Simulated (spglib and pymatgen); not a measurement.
Space group Cmce (No. 64); a = 5.4585 Å, b = 10.4318 Å, c = 11.6137 Å, α = 90.00°, β = 90.00°, γ = 90.00°

| atom | site | symmetry | x | y | z |
|---|---|---|---|---|---|
| Ca | 8f | m.. | 0.0000 | 0.4520 | 0.3557 |
| Ca | 8f | m.. | 0.0000 | 0.1395 | 0.4233 |
| Cr | 8f | m.. | 0.0000 | 0.2519 | 0.1618 |
| N | 8f | m.. | 0.0000 | 0.1571 | 0.0370 |
| N | 8f | m.. | 0.0000 | 0.4164 | 0.1343 |
| N | 8e | .2. | 0.2500 | 0.2036 | 0.2500 |

### Question
List the spots of the zero-order Laue zone for the beam along [211].

### Answer
one of each Friedel pair, out to 0.73 1/Å (kinematic intensities, thin crystal, no double diffraction; above 0.5 % of the strongest):

```json
[
 {"hkl": "0 2 -2", "g (1/Å)": "0.258", "d (Å)": "3.880", "I (%)": "3.6"},
 {"hkl": "1 1 -3", "g (1/Å)": "0.331", "d (Å)": "3.022", "I (%)": "9.3"},
 {"hkl": "1 -3 1", "g (1/Å)": "0.352", "d (Å)": "2.843", "I (%)": "21"},
 {"hkl": "2 -2 -2", "g (1/Å)": "0.448", "d (Å)": "2.232", "I (%)": "3.1"},
 {"hkl": "2 0 -4", "g (1/Å)": "0.503", "d (Å)": "1.989", "I (%)": "100"},
 {"hkl": "0 4 -4", "g (1/Å)": "0.515", "d (Å)": "1.940", "I (%)": "2.6"},
 {"hkl": "2 -4 0", "g (1/Å)": "0.530", "d (Å)": "1.886", "I (%)": "0.8"},
 {"hkl": "1 3 -5", "g (1/Å)": "0.549", "d (Å)": "1.821", "I (%)": "11"},
 {"hkl": "2 2 -6", "g (1/Å)": "0.662", "d (Å)": "1.511", "I (%)": "4.2"},
 {"hkl": "3 -3 -3", "g (1/Å)": "0.672", "d (Å)": "1.488", "I (%)": "5.9"},
 {"hkl": "2 -6 2", "g (1/Å)": "0.703", "d (Å)": "1.422", "I (%)": "14"},
 {"hkl": "3 -1 -5", "g (1/Å)": "0.705", "d (Å)": "1.419", "I (%)": "2.6"},
 {"hkl": "3 -5 -1", "g (1/Å)": "0.734", "d (Å)": "1.362", "I (%)": "2.8"}
]
```

Structure: Materials Project mp-1029550, relaxed with DFT. (spglib and pymatgen; tolerance 0.01 Å.)
